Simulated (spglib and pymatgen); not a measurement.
Space group P2₁/c (No. 14); a = 6.052 Å, b = 10.090 Å, c = 10.964 Å, α = 90.00°, β = 120.14°, γ = 90.00°

```json
[
 {"atom": "Li", "site": "4e", "symmetry": "1", "x": "0.1900", "y": "0.4934", "z": "0.4966"},
 {"atom": "Sr", "site": "4e", "symmetry": "1", "x": "0.4327", "y": "0.2603", "z": "0.4306"},
 {"atom": "Sr", "site": "4e", "symmetry": "1", "x": "0.2323", "y": "0.5655", "z": "0.1970"},
 {"atom": "Ta", "site": "4e", "symmetry": "1", "x": "0.2268", "y": "0.9025", "z": "0.2606"},
 {"atom": "Al", "site": "4e", "symmetry": "1", "x": "0.1177", "y": "0.2442", "z": "0.1003"},
 {"atom": "N", "site": "4e", "symmetry": "1", "x": "0.8876", "y": "0.3658", "z": "0.1038"},
 {"atom": "N", "site": "4e", "symmetry": "1", "x": "0.4300", "y": "0.3337", "z": "0.1667"},
 {"atom": "N", "site": "4e", "symmetry": "1", "x": "0.0096", "y": "0.8113", "z": "0.0851"},
 {"atom": "N", "site": "4e", "symmetry": "1", "x": "0.1930", "y": "0.0900", "z": "0.2123"},
 {"atom": "O", "site": "2b", "symmetry": "-1", "x": "0.5000", "y": "0.5000", "z": "0.5000"}
]
```

**Question.** Do the factor-group analysis of the Γ-point phonons.

**Answer.** Point group 2/m, 38 atoms in the primitive cell, 114 modes. Γ = 27Ag + 27Bg + 30Au + 30Bu. Acoustic: Au + 2Bu. IR active: 29Au + 28Bu. Raman active: 27Ag + 27Bg. Silent: none. (Labels as in phonopy's character tables, standard setting.)

The structure is the DFT-relaxed one (GGA, GGA+U or r2SCAN) of Materials Project entry mp-1203018. (spglib and pymatgen; tolerance 0.01 Å.)
